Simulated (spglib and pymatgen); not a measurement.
# PbS: one structure

```
CELL_PARAMETERS angstrom
      2.98513    -2.98472     0.00000
      2.98513     2.98472     0.00000
     -1.26652     0.00000    16.51750
ATOMIC_POSITIONS crystal
  Pb 0.23243 0.23243 0.91377
  Pb 0.76757 0.76757 0.08623
  S  0.73399 0.73399 0.92516
  S  0.26601 0.26601 0.07484
```

Q: Convert this structure to an XYZ file.

A: 
```xyz
4
Lattice="2.9851 -2.9847 0.0000 2.9851 2.9847 0.0000 -1.2665 0.0000 16.5175" Properties=species:S:1:pos:R:3 pbc="T T T"
Pb     0.2304     0.0000    15.0932
Pb     4.4734     0.0000     1.4243
S      3.2104     0.0000    15.2813
S      1.4934     0.0000     1.2362
```

Structure: Materials Project mp-726184, relaxed with DFT. Worked out with spglib and pymatgen to 0.01 Å.
